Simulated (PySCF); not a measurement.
Gas-phase reaction: 3 SiHCl2 + 3 SiH2(NH2)2 + H2SiNH ⇌ 6 SiH2ClNH2 + SiN

Energies from PySCF (xtb for GFN2), thermal terms from the rigid-rotor harmonic-oscillator model, ideal gas at 1 bar. † marks an energy on the PBE0/def2-TZVP geometry and frequencies; other levels use their own. 6-31G* has spherical d functions here. Open shells (unrestricted): SiHCl2 (multiplicity 2), SiN (multiplicity 2); the rest are closed-shell singlets. GFN2 has no spin-polarisation term. B3LYP is the form with VWN-RPA correlation. SiHCl2, SiH2(NH2)2, H2SiNH, SiH2ClNH2: computed as isolated molecules; such fragments, hydroxides, amides, oligomers or adducts are transient or little studied in the gas.

```csv
level,"ΔH°(298 K), kJ"
B3LYP/6-31G*,-249
GFN2-xTB,?
M06-2X/def2-TZVP†,?
PBE/def2-TZVP†,-184
PBE0/def2-QZVP†,-180
r2SCAN/def2-TZVP†,?
LDA/def2-TZVP†,?
ωB97X-V/def2-TZVP†,-224
```

What belongs in the gaps?


- GFN2-xTB, ΔH°(298 K), kJ: -256
- M06-2X/def2-TZVP†, ΔH°(298 K), kJ: -205
- r2SCAN/def2-TZVP†, ΔH°(298 K), kJ: -179
- LDA/def2-TZVP†, ΔH°(298 K), kJ: -183
